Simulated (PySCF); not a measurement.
Gas-phase reaction: GeF3 + H ⇌ GeHF3

Method: PySCF energies plus ideal-gas RRHO corrections (1 bar). † marks an energy on the PBE0/def2-TZVP geometry and frequencies; other levels use their own. CCSD(T) freezes the core. 6-31G* has spherical d functions here. Open shells (unrestricted): GeF3 (multiplicity 2), H (multiplicity 2); the rest are closed-shell singlets. Ge: all electrons, no relativistic terms. GeF3, GeHF3: computed as isolated molecules; such fragments, hydroxides, amides, oligomers or adducts are transient or little studied in the gas. CCSD(T) isn't extrapolated to the basis-set limit; its ΔH°(298 K) is -363.3 kJ in def2-SVP and -371.9 kJ in def2-TZVPP. The harmonic model lacks anharmonicity and excited electronic states, which grow with temperature; levels with a mode under 35 cm⁻¹ are left out.

```json
[
 {"level": "CCSD(T)/def2-SVP†", "ΔE electronic, kJ": "-380", "ΔH°(298 K), kJ": "-363", "ΔS°(298 K), J/K": "-120", "ΔG°(1000 K), kJ": "-238"},
 {"level": "HF/6-31G*", "ΔE electronic, kJ": "-309", "ΔH°(298 K), kJ": "-290", "ΔS°(298 K), J/K": "-120", "ΔG°(1000 K), kJ": "-165"},
 {"level": "HF/def2-TZVP†", "ΔE electronic, kJ": "-311", "ΔH°(298 K), kJ": "-294", "ΔS°(298 K), J/K": "-120", "ΔG°(1000 K), kJ": "-169"},
 {"level": "PBE/def2-SVP", "ΔE electronic, kJ": "-353", "ΔH°(298 K), kJ": "-337", "ΔS°(298 K), J/K": "-121", "ΔG°(1000 K), kJ": "-211"},
 {"level": "LDA/def2-TZVP†", "ΔE electronic, kJ": "-395", "ΔH°(298 K), kJ": "-378", "ΔS°(298 K), J/K": "-120", "ΔG°(1000 K), kJ": "-253"},
 {"level": "ωB97X-V/def2-TZVP†", "ΔE electronic, kJ": "-382", "ΔH°(298 K), kJ": "-365", "ΔS°(298 K), J/K": "-120", "ΔG°(1000 K), kJ": "-240"}
]
```
ΔH° is lowest at LDA/def2-TZVP† and highest at HF/6-31G*. No reference value is set beside these.
